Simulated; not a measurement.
# MgS in ZnS: predicting the transmission of holes through a thicker layer

Set-up. Plane waves with PAW datasets, PBE. A layer of MgS (zinc blende 001) is set into ZnS (zinc blende 001), which serves as both leads, on a net of side 4.031 Å (strains of +4.6 % for the lead and 0.0 % for the layer, against typed lattice constants near PBE's), with spacings from relaxations of each crystal; the joins are as laid, not relaxed. T is the transmission of one spin for holes 0.15 eV into the lead's valence band (from the first grid energy with a channel), at the zone centre across the current, summed over the channels open there; d is the cell's length less the lead's stretch. The valence offset, layer less lead, is −1.24 eV between the band edges, whatever their valley.

The runs shown:

| stack (planes) | d (Å) | T |
| --- | --- | --- |
| ZnS 14 / MgS 2 | 2.94 | 0.6 |
| ZnS 14 / MgS 6 | 8.64 | 0.0486 |
| ZnS 14 / MgS 8 | 11.49 | 0.0139 |

**Question.** A further stack, ZnS 14 / MgS 12, has d = 17.18 Å. Fit T ∝ exp(−βd) to the rows shown and predict its T.

**Worked fit.** Take y = ln T: −0.51, −3.02 and −4.28. The means are d = 7.69 Å and y = −2.60; Σ(Δd Δy) = −16.71 and Σ(Δd)² = 37.91, so the slope is −0.441 Å⁻¹ (β = 0.441 Å⁻¹). At d = 17.18 Å, y = −2.60 − 0.441 × 9.49 = −6.79, or T = 1.13e−3.

What the calculation gave: The run gave T = 1.02e−3. The prediction is 1.11 times that, too high by 11 %.

**Limits.** The energy is tied to a grid of 0.06 eV, and to each cell's own Fermi level, so its depth in the band drifts by up to a step between stacks, which bends ln T. Semilocal functionals make gaps too small, often by an eV or more, which enters masses, offsets and β. No spin-orbit coupling. Series are chosen for lead steps under 40 meV (30 for wells), a barrier that blocks and a steady trend in the rows shown; the data set holds 236 series of this kind, and not all pass.

Wall times in the study that this comes from, which may hold more runs than are used here (PBE), all on 4 threads of Arm Neoverse V1, shared host:

| run | formula | atoms | k-mesh | cutoff | runs | wall time |
| --- | --- | --- | --- | --- | --- | --- |
| cell relaxation | ZnS | 4 | 6×6×4 | 420 eV | 1 | 6.2 s |
| SCF and bands | ZnS | 4 | 6×6×6 | 420 eV | 1 | 5.9 s |
| cell relaxation | MgS | 4 | 6×6×4 | 420 eV | 1 | 3.7 s |
| SCF and bands | MgS | 4 | 6×6×4 | 420 eV | 1 | 7.4 s |
| SCF and transmission | MgZn7S8 | 16 | 6×6×1 | 420 eV | 1 | 26 s |
| SCF and transmission | Mg3Zn7S10 | 20 | 6×6×1 | 420 eV | 1 | 39 s |
| SCF and transmission | Mg4Zn7S11 | 22 | 6×6×1 | 420 eV | 1 | 57 s |
| SCF, transmission and DOS | Mg6Zn7S13 | 26 | 6×6×1 | 420 eV | 2 | 75 to 79 s each |
| align-bands (post-processing) | Mg6Zn7S13 | 26 | – | – | 1 | 0.08 s |
| relaxation of atoms | Mg6Zn7S13 | 26 | 6×6×1 | 420 eV | 1 | 2.1 min |
